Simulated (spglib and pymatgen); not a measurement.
# YbGa$_{5}$Co: a form to analyse

This cell was written in a non-standard basis with a shifted origin.

```xyz
7
Lattice="0.6298 5.2301 -4.2720 -2.2651 -8.7430 -0.2698 -3.6752 -1.0305 -1.8034" Properties=species:S:1:pos:R:3 pbc="T T T"
Co    -1.8459    -0.5671    -3.2450
Ga    -3.8050    -2.0918    -3.3222
Ga    -5.0094    -7.0595    -2.9702
Ga    -3.5620    -0.0730    -4.9712
Ga    -4.6227    -3.8482    -5.5931
Ga    -2.9785    -4.9386    -3.3799
Yb    -2.1608    -3.1822    -1.1090
```

Task: What is the symmetry of this crystal? Give space group, standard cell and sites.

Result: Tetragonal, point group 4/mmm, Pearson symbol tP7; the primitive cell holds 7 atoms. Sites, in one of the equivalent choices of origin:

Space group P4/mmm (No. 123); a = b = 4.222 Å, c = 6.782 Å, α = β = γ = 90.00°

```csv
atom,site,symmetry,x,y,z
Yb,1a,4/mmm,0.0000,0.0000,0.0000
Ga,1c,4/mmm,0.5000,0.5000,0.0000
Ga,4i,2mm.,0.0000,0.5000,0.3070
Co,1b,4/mmm,0.0000,0.0000,0.5000
```

The structure is the DFT-relaxed one (GGA, GGA+U or r2SCAN) of Materials Project entry mp-20627. Worked out with spglib and pymatgen to 0.01 Å.
